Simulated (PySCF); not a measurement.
Gas-phase reaction: SnH4 + SnF4 = 2 SnF2 + 2 H2

Energies from PySCF, thermal terms from the rigid-rotor harmonic-oscillator model, ideal gas at 1 bar. † marks an energy on the PBE0/def2-TZVP geometry and frequencies. CCSD(T) freezes the core. All species are closed-shell singlets. Sn: scalar-relativistic def2 core potential, no spin-orbit coupling. CCSD(T) isn't extrapolated to the basis-set limit.

ωB97M-V/def2-TZVP† gives ΔH°(298 K) = -127 kJ.

Task: What do HF/def2-TZVP†, M06-2X/def2-TZVP†, CCSD(T)/def2-TZVPP† give?

Result: HF/def2-TZVP†: -90 kJ; M06-2X/def2-TZVP†: -133 kJ; CCSD(T)/def2-TZVPP†: -105 kJ. For scale, ΔH°(298 K) is -127 kJ at this level, -108 kJ at ωB97X-V/def2-TZVP†, and runs from -464 to -75 kJ over the 18 levels computed.
